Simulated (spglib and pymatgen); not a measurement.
Space group Cmcm (No. 63); a = 4.6735 Å, b = 10.6387 Å, c = 7.5378 Å, α = β = γ = 90.00°

```csv
atom,site,symmetry,x,y,z
Ce,4c,m2m,0.0000,0.0795,0.2500
In,8f,m..,0.0000,0.3634,0.0499
Pd,4c,m2m,0.0000,0.2047,0.7500
```

All Pd atoms are moved by 0.15 Å along [010], the rest is kept.

Q: Give the symmetry of the changed crystal and its independent sites.

A: Orthorhombic, point group mm2 (order 4, from 8), Pearson symbol oS16. Sites in one of the equivalent settings:

Space group Amm2 (No. 38); a = 7.538 Å, b = 4.674 Å, c = 10.639 Å, α = 90.00°, β = 90.00°, γ = 90.00°

```
atom  site  symmetry       x       y       z
----  ----  --------  ------  ------  ------
Ce      2b       mm2  0.5000  0.5000  0.4205
Ce      2a       mm2  0.0000  0.0000  0.0795
In      4c       .m.  0.2999  0.0000  0.6366
In      4c       .m.  0.2001  0.0000  0.3634
Pd      2b       mm2  0.5000  0.5000  0.7188
Pd      2a       mm2  0.0000  0.0000  0.8094
```

The structure is the DFT-relaxed one (GGA, GGA+U or r2SCAN) of Materials Project entry mp-21460. By spglib and pymatgen, symprec 0.01 Å.
